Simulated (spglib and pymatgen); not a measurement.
## YMnFeO₅ structure problem

Space group Pbam (No. 55); a = 7.347 Å, b = 8.639 Å, c = 5.808 Å, α = 90.00°, β = 90.00°, γ = 90.00°

```tsv
atom	site	symmetry	x	y	z
Y	4h	..m	0.3672	0.3308	0.5000
Mn	4f	..2	0.0000	0.5000	0.2506
Fe	4g	..m	0.1065	0.1469	0.0000
O	4e	..2	0.0000	0.0000	0.2329
O	4g	..m	0.3494	0.0707	0.0000
O	8i	1	0.1074	0.2956	0.2588
O	4h	..m	0.3387	0.0579	0.5000
```

With the formal charges Y +3, Mn +4, Fe +3, O -2, give the electrostatic site potentials and the Ewald energy per formula unit.

Ewald energy -309.04 eV per YMnFeO5 (-29818 kJ/mol). Potentials: Y (4h) -30.94 V, Mn (4f) -43.84 V, Fe (4g) -35.32 V, O (4e) 21.89 V, O (4g) 26.91 V, O (8i) 23.95 V, O (4h) 25.26 V (zero of potential: the cell average). This is the point-charge term alone, without repulsion, polarisation or covalency.

The structure is the DFT-relaxed one (GGA, GGA+U or r2SCAN) of Materials Project entry mp-1207651. (spglib and pymatgen; tolerance 0.01 Å.)
